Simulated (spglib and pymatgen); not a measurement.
```
Ca2InPd2
1.0
    5.08181    -2.87398     0.00000
    5.08181     2.87398     0.00000
   -2.07678     0.00000     7.89836
Ca In Pd
4 2 4
Cartesian
  1.80152   0.84213   6.71992
  6.28531  -0.84213   1.17844
  5.24692   0.84213   5.12762
  2.83991  -0.84213   2.77074
  3.52422  -1.99937   5.92377
  4.56261   1.99937   1.97459
  5.39828  -2.08070   3.97137
  2.68855   2.08070   3.92699
  1.65015  -2.08070   7.87617
  6.43667   2.08070   0.02219
```

**Question.** Compute the reciprocal basis b1, b2, b3 (a_i·b_j = 2π δ_ij).

**Answer.** rows in 1/Å:
```
 0.6182  -1.0931   0.1625
 0.6182   1.0931   0.1625
 0.0000   0.0000   0.7955
```

Zone volume 1.075 Å⁻³.

**Question.** How many irreducible k-points remain of a Γ-centred 8×8×4 mesh, with time reversal?

**Answer.** 78 of 256.

Coordinates from mp-20792 of the Materials Project (computed, not measured). Analysis: spglib and pymatgen, 0.01 Å.
